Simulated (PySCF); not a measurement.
PySCF job for C4H10Se, SMILES CC[Se]CC, B3LYP-D3(BJ)/def2-SVP. The structure is a stationary point at B3LYP-D3(BJ)/def2-SVP. The values are those of a single conformer.

```python
import numpy as np
from pyscf import gto, scf, dft
from pyscf.hessian import thermo

mol = gto.M(
    atom='''
    C     2.61884288    0.16889547   -0.56490088
    C     1.16777893    0.62034316   -0.66567736
    Se    0.03386202   -0.41329340    0.57908586
    C    -1.66175199    0.53065822    0.22414592
    C    -2.27182908    0.24575336   -1.14159523
    H     3.01457872    0.31338477    0.45277017
    H     2.72573191   -0.89725522   -0.82084693
    H     3.25162833    0.74577443   -1.25902000
    H     1.06206476    1.68438341   -0.40356566
    H     0.78202362    0.47771898   -1.68578910
    H    -1.47576739    1.60598515    0.37146035
    H    -2.32995326    0.20343305    1.03548960
    H    -2.46285584   -0.83000388   -1.27405122
    H    -1.60851213    0.57102578   -1.95816115
    H    -3.22849191    0.78362817   -1.25904021
    ''',
    basis='def2-SVP',
    charge=0,
    spin=0,
    max_memory=1600,
    verbose=3,
)
mf = dft.RKS(mol, xc='b3lyp').density_fit(auxbasis='def2-universal-jkfit')
mf.disp = 'd3bj'
mf.grids.level = 3
mf.conv_tol = 1e-11
mf.max_cycle = 100
mf.kernel()

# analytic Hessian; the response equations are solved on a coarser grid
h, args, fine = mf.Hessian(), (mf.mo_energy, mf.mo_coeff, mf.mo_occ), mf.grids
h1ao = h.make_h1(mf.mo_coeff, mf.mo_occ)
mf.grids = dft.Grids(mol).set(level=1).build(with_non0tab=True)
mo1, mo_e1 = h.solve_mo1(*args, h1ao)
mf.grids = fine
hess = h.hess_elec(*args, mo1, mo_e1, h1ao) + h.hess_nuc()
if mf.do_disp():
    hess += h.get_dispersion()
for i in range(mol.natm):  # the analytic DFT Hessian lacks the response of the grid: restore translational invariance
    hess[i, i] -= hess[i].sum(axis=0)
hess = (hess + hess.transpose(1, 0, 3, 2)) / 2
vib = thermo.harmonic_analysis(mol, hess, imaginary_freq=False)
thermo.dump_normal_mode(mol, vib)
th = thermo.thermo(mf, vib['freq_au'][vib['freq_au'] > 0], 298.15, 101325)
thermo.dump_thermo(mol, th)
g0 = mf.nuc_grad_method().set(verbose=0).kernel()

# dipole derivatives [dipole axis, atom, xyz] from the same response
r, irp = mol.intor('int1e_r'), mol.intor('int1e_irp').reshape(3, 3, mol.nao, mol.nao)
sl, dm0, ok = mol.aoslice_by_atom(), np.array(mf.make_rdm1()), []
dmu = np.einsum('a,xt->xat', mol.atom_charges(), np.eye(3))
for a, (_, _, p0, p1) in enumerate(sl):
    dmu[:, a] += 2 * np.einsum('xtij,ij->xt', irp[:, :, :, p0:p1], dm0.reshape(-1, mol.nao, mol.nao).sum(0)[:, p0:p1])
    for u, c, occ, f in [(mo1, mf.mo_coeff, mf.mo_occ, 4)]:
        dmu[:, a] -= f * np.einsum('tui,xuv,vi->xt', u[a], r, c[:, occ > 0], optimize=True)
L = vib['norm_mode']
ir = 974.8801 * (np.einsum('xat,kat->kx', dmu, L) ** 2).sum(1)       # km/mol
apt = np.einsum('xax->a', dmu) / 3
print('mode   freq/cm-1   IR/(km/mol)')
for k, w in enumerate(vib['freq_wavenumber']):
    print(f'{k + 1:4d} {w:11.2f} {ir[k]:13.3f}')
print('max |gradient| / (hartree/bohr):', abs(g0).max())
print('APT charges:', apt.round(4))
```

Log of the run:

```
[...]
       6   H                -0.14 -0.02 -0.02    0.47  0.07  0.03   -0.01 -0.00  0.01
       7   H                -0.12  0.07 -0.06    0.38 -0.28  0.17   -0.01  0.01 -0.01
       8   H                 0.01  0.01 -0.02    0.02 -0.03  0.09   -0.00  0.00 -0.03
       9   H                -0.03  0.01  0.01   -0.00 -0.09  0.02   -0.00  0.03 -0.00
      10   H                -0.08  0.01  0.07   -0.02 -0.00  0.04   -0.31 -0.06  0.59
      11   H                -0.01  0.10  0.04   -0.01  0.05  0.01    0.08  0.59  0.26
      12   H                 0.25 -0.13  0.41    0.07 -0.04  0.12   -0.01  0.02 -0.11
      13   H                 0.33  0.11  0.27    0.09  0.04  0.08   -0.05 -0.06 -0.06
      14   H                 0.04  0.25  0.45    0.02  0.08  0.13    0.01 -0.02 -0.02
Mode                                24                  25                  26
Irrep
Freq [cm^-1]                     1460.6323           1464.3595           1466.0826
Reduced mass [au]                   1.0939              1.0438              1.0393
Force const [Dyne/A]                1.3750              1.3187              1.3161
Char temp [K]                    2101.5246           2106.8873           2109.3665
Normal mode                   x     y     z       x     y     z       x     y     z
       0   C                 0.02 -0.00 -0.00   -0.00  0.02  0.02    0.01  0.03  0.02
       1   C                -0.05  0.05 -0.03    0.02 -0.01  0.02   -0.01  0.02  0.01
       2  Se                 0.00  0.00 -0.00   -0.00 -0.00  0.00    0.00  0.00  0.00
       3   C                 0.01  0.00 -0.01    0.01  0.01 -0.01   -0.01 -0.01  0.00
       4   C                 0.02  0.00 -0.01    0.02  0.02 -0.02   -0.01 -0.01  0.02
       5   H                -0.04  0.07  0.01   -0.18 -0.10  0.10   -0.37 -0.17  0.19
       6   H                -0.08 -0.00 -0.04    0.22  0.07 -0.14    0.33  0.11 -0.23
       7   H                 0.02  0.02  0.01   -0.05 -0.25 -0.24   -0.10 -0.39 -0.42
       8   H                 0.31 -0.07  0.51   -0.13  0.03 -0.17    0.04 -0.00  0.12
       9   H                 0.19 -0.57 -0.02   -0.07  0.18  0.02    0.10 -0.16 -0.00
      10   H                -0.02 -0.00  0.04    0.00  0.01  0.03    0.01 -0.01 -0.02
      11   H                -0.01  0.03 -0.01   -0.02 -0.00 -0.04    0.02 -0.00  0.02
      12   H                -0.26  0.04  0.07   -0.41  0.09 -0.04    0.25 -0.05 -0.00
      13   H                 0.10  0.11  0.11    0.32 -0.04  0.22   -0.17 -0.01 -0.13
      14   H                -0.11 -0.21 -0.00   -0.26 -0.44  0.17    0.14  0.24 -0.08
Mode                                27                  28                  29
Irrep
Freq [cm^-1]                     1473.1893           1476.8387           3023.7402
Reduced mass [au]                   1.0443              1.0458              1.0388
Force const [Dyne/A]                1.3354              1.3438              5.5957
Char temp [K]                    2119.5914           2124.8421           4350.4889
Normal mode                   x     y     z       x     y     z       x     y     z
       0   C                -0.00  0.00 -0.00    0.01  0.04 -0.04   -0.00  0.00 -0.00
       1   C                 0.01 -0.01  0.01    0.01  0.02 -0.02    0.00 -0.00  0.00
       2  Se                -0.00 -0.00  0.00   -0.00 -0.00  0.00    0.00 -0.00 -0.00
       3   C                 0.02 -0.02 -0.00   -0.00  0.00  0.00    0.00 -0.00 -0.00
       4   C                 0.03 -0.04 -0.01   -0.00  0.00 -0.00   -0.03  0.00 -0.04
       5   H                -0.01 -0.07  0.01    0.02 -0.63  0.06    0.00  0.00  0.01
       6   H                 0.04 -0.00  0.05    0.13 -0.12  0.61    0.00 -0.01 -0.00
       7   H                -0.03 -0.01 -0.03   -0.27  0.20 -0.12    0.00  0.00 -0.00
       8   H                -0.06  0.02 -0.10   -0.01 -0.01  0.07   -0.00  0.02  0.01
       9   H                -0.02  0.11 -0.00   -0.03 -0.07  0.01   -0.01 -0.01 -0.03
      10   H                -0.07 -0.00 -0.00    0.01  0.00 -0.00    0.01  0.05  0.00
      11   H                -0.02  0.06  0.00    0.00 -0.01 -0.00   -0.03 -0.01  0.03
      12   H                -0.29 -0.03  0.47    0.00  0.01 -0.04    0.07  0.45  0.05
      13   H                -0.21  0.63  0.07    0.03 -0.05  0.01   -0.30 -0.14  0.34
      14   H                 0.09  0.03 -0.38   -0.02 -0.02  0.04    0.62 -0.35  0.06
Mode                                30                  31                  32
Irrep
Freq [cm^-1]                     3028.2475           3053.0188           3055.4687
Reduced mass [au]                   1.0361              1.0593              1.0607
Force const [Dyne/A]                5.5981              5.8174              5.8342
Char temp [K]                    4356.9740           4392.6143           4396.1392
Normal mode                   x     y     z       x     y     z       x     y     z
       0   C                -0.05  0.01  0.00    0.00 -0.01  0.01    0.00  0.00 -0.00
       1   C                 0.00  0.00 -0.00   -0.02  0.05 -0.03    0.01 -0.02  0.02
       2  Se                 0.00  0.00 -0.00   -0.00 -0.00  0.00   -0.00  0.00 -0.00
       3   C                -0.00  0.00  0.00   -0.01  0.02  0.02   -0.02  0.04  0.04
       4   C                 0.00 -0.00  0.00   -0.00 -0.00 -0.00    0.01 -0.01 -0.01
       5   H                 0.18  0.07  0.50   -0.02 -0.01 -0.04    0.01  0.00  0.02
       6   H                 0.04 -0.53 -0.13   -0.01  0.06  0.02    0.00 -0.03 -0.01
       7   H                 0.34  0.33 -0.39    0.03  0.03 -0.04   -0.02 -0.02  0.02
       8   H                 0.00 -0.02 -0.01    0.06 -0.64 -0.18   -0.03  0.31  0.09
       9   H                 0.01  0.00  0.02    0.19  0.09  0.49   -0.11 -0.05 -0.27
      10   H                -0.00 -0.01 -0.00   -0.06 -0.33 -0.04   -0.13 -0.63 -0.08
      11   H                 0.00  0.00 -0.00    0.17  0.09 -0.20    0.33  0.18 -0.40
      12   H                -0.00 -0.00 -0.00    0.01  0.07  0.01    0.02  0.07  0.01
      13   H                 0.00  0.00 -0.01   -0.02 -0.01  0.03   -0.05 -0.03  0.06
      14   H                -0.01  0.00 -0.00    0.02 -0.01  0.00   -0.04  0.02 -0.00
Mode                                33                  34                  35
Irrep
Freq [cm^-1]                     3099.9646           3105.0465           3107.3867
Reduced mass [au]                   1.1009              1.1065              1.1042
Force const [Dyne/A]                6.2330              6.2856              6.2817
Char temp [K]                    4460.1589           4467.4706           4470.8375
Normal mode                   x     y     z       x     y     z       x     y     z
       0   C                 0.00  0.00  0.00    0.01  0.04  0.04    0.01  0.04 -0.04
       1   C                -0.00 -0.01 -0.01   -0.01 -0.04 -0.05   -0.00  0.01  0.00
       2  Se                 0.00 -0.00  0.00    0.00  0.00  0.00   -0.00 -0.00  0.00
       3   C                 0.01  0.02 -0.00   -0.00 -0.00  0.00    0.03  0.04 -0.02
       4   C                -0.07  0.03  0.04    0.01 -0.01 -0.00    0.00 -0.04  0.00
       5   H                -0.01 -0.00 -0.03   -0.16 -0.06 -0.42    0.10  0.04  0.24
       6   H                 0.00 -0.05 -0.01    0.04 -0.46 -0.11    0.03 -0.28 -0.08
       7   H                -0.01 -0.01  0.01   -0.02 -0.01  0.03   -0.28 -0.26  0.31
       8   H                -0.01  0.06  0.02   -0.04  0.40  0.10    0.01 -0.08 -0.02
       9   H                 0.02  0.01  0.05    0.19  0.07  0.49    0.00  0.00  0.00
      10   H                -0.04 -0.24 -0.03    0.00  0.03  0.00   -0.06 -0.33 -0.05
      11   H                -0.07 -0.03  0.09    0.03  0.01 -0.03   -0.28 -0.14  0.34
      12   H                -0.06 -0.24 -0.02    0.01  0.06  0.01    0.06  0.35  0.04
      13   H                 0.39  0.20 -0.47   -0.03 -0.02  0.04    0.05  0.02 -0.05
      14   H                 0.50 -0.29  0.06   -0.05  0.03 -0.01   -0.16  0.08 -0.02
Mode                                36                  37                  38
Irrep
Freq [cm^-1]                     3107.6251           3124.4053           3129.1852
Reduced mass [au]                   1.1042              1.1073              1.1058
Force const [Dyne/A]                6.2826              6.3687              6.3793
Char temp [K]                    4471.1806           4495.3236           4502.2008
Normal mode                   x     y     z       x     y     z       x     y     z
       0   C                 0.01  0.05 -0.05   -0.01 -0.04 -0.05    0.00  0.01  0.01
       1   C                -0.00  0.01  0.00   -0.01 -0.04 -0.05    0.00  0.01  0.01
       2  Se                -0.00 -0.00  0.00    0.00  0.00  0.00   -0.00  0.00  0.00
       3   C                -0.03 -0.04  0.02   -0.01 -0.01  0.01   -0.02 -0.04  0.02
       4   C                -0.00  0.03 -0.00   -0.01 -0.02  0.00   -0.03 -0.06  0.02
       5   H                 0.11  0.05  0.28    0.18  0.06  0.46   -0.04 -0.01 -0.09
       6   H                 0.03 -0.30 -0.08   -0.04  0.43  0.10    0.01 -0.08 -0.02
       7   H                -0.31 -0.29  0.35   -0.03 -0.03  0.02    0.01  0.01 -0.01
       8   H                 0.01 -0.10 -0.03   -0.04  0.39  0.10    0.01 -0.11 -0.03
       9   H                 0.01  0.00  0.01    0.18  0.07  0.44   -0.05 -0.02 -0.14
      10   H                 0.05  0.30  0.04    0.01  0.06  0.01    0.06  0.31  0.05
      11   H                 0.25  0.12 -0.31    0.06  0.03 -0.07    0.21  0.10 -0.26
      12   H                -0.06 -0.31 -0.04    0.03  0.16  0.02    0.10  0.60  0.07
      13   H                -0.05 -0.02  0.06    0.06  0.03 -0.08    0.30  0.14 -0.36
      14   H                 0.13 -0.07  0.01   -0.02  0.01 -0.00   -0.06  0.02 -0.00
temperature 298.1500 [K]
pressure 101325.00 [Pa]
Rotational constants [GHz] 5.31396 1.90613 1.53038
Symmetry number 1
Zero-point energy (ZPE) 0.13107 [Eh]   344118.222 [J/mol]
                           tot       elec      trans        rot        vib
Entropy [J/mol/K]       371.175      0.000    170.115    114.767     86.293
Cv [J/mol/K]            108.467      0.000     12.472     12.472     83.524
Cp [J/mol/K]            116.782      0.000     20.786     12.472     83.524
Internal energy [J/mol]                      3718.434   3718.434 357169.649
Internal energy [Eh]   -2559.50928  -2559.64815
Enthalpy [J/mol]                             6197.391   3718.434 357169.649
Enthalpy [Eh]          -2559.50834
Gibbs free energy [J/mol]                  -44522.380 -30499.492 331441.479
Gibbs free energy [Eh] -2559.55049
mode   freq/cm-1   IR/(km/mol)
   1       42.57         0.056
   2       72.77         0.536
   3      141.78         0.146
   4      244.30         0.018
   5      253.60         0.089
   6      274.94         0.444
   7      320.27         0.420
   8      559.74         0.396
   9      580.32         0.480
  10      742.42         5.322
  11      771.63         5.415
  12      975.65         5.237
  13      984.99         3.082
  14      995.26         1.197
  15     1008.63         0.167
  16     1060.83         0.028
  17     1076.27         4.988
  18     1244.17        30.119
  19     1248.49        16.847
  20     1257.75         8.798
  21     1266.82        14.555
  22     1394.08         2.299
  23     1395.67         1.866
  24     1443.93         3.383
  25     1460.63         0.510
  26     1464.36         9.391
  27     1466.08         6.651
  28     1473.19         2.128
  29     1476.84         2.601
  30     3023.74        28.831
  31     3028.25        26.807
  32     3053.02        22.347
  33     3055.47        12.217
  34     3099.96        21.110
  35     3105.05         0.192
  36     3107.39        12.054
  37     3107.63         8.687
  38     3124.41        29.491
  39     3129.19        20.372
max |gradient| / (hartree/bohr): 3.265503576588611e-05
APT charges: [ 0.0538  0.1295 -0.0824  0.1485  0.0174 -0.0023 -0.0022 -0.0281 -0.058
 -0.0504 -0.0546 -0.0292  0.0014 -0.0067 -0.0366]
```

Self-consistency was reached.
